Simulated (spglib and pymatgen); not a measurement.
```cif
data_Gd3In3Pd3
_chemical_formula_sum 'Gd3 In3 Pd3'
_space_group_name_H-M_alt 'P-62m'
_space_group_IT_number 189
_space_group_name_Hall 'P -6 -2'
_cell_length_a 7.70519
_cell_length_b 7.70519
_cell_length_c 3.89543
_cell_angle_alpha 90.000
_cell_angle_beta 90.000
_cell_angle_gamma 120.000
loop_
_atom_site_label
_atom_site_type_symbol
_atom_site_symmetry_multiplicity
_atom_site_Wyckoff_symbol
_atom_site_fract_x
_atom_site_fract_y
_atom_site_fract_z
_atom_site_occupancy
Gd1 Gd 3 g 0.40908 0.40908 0.50000 1
In1 In 3 f 0.00000 0.25657 0.00000 1
Pd1 Pd 2 c 0.33333 0.66667 0.00000 1
Pd2 Pd 1 b 0.00000 0.00000 0.50000 1
```

Describe the stacking of atomic layers parallel to (001) and the surface mesh of an ideal cut.

Surface mesh 7.705 Å × 7.705 Å, angle 120.0°, area 51.42 Å². The stacking repeats (up to a lateral shift) every 3.895 Å. Layers (atoms within 0.1 Å grouped), per mesh:

| layer | height (Å) | atoms | gap to next (Å) |
|---|---|---|---|
| 1 | 0.00 | Gd3 Pd | 1.95 |
| 2 | 1.95 | In3 Pd2 | 1.95 |

The structure is the DFT-relaxed one (GGA, GGA+U or r2SCAN) of Materials Project entry mp-20224. Worked out with spglib and pymatgen to 0.01 Å.
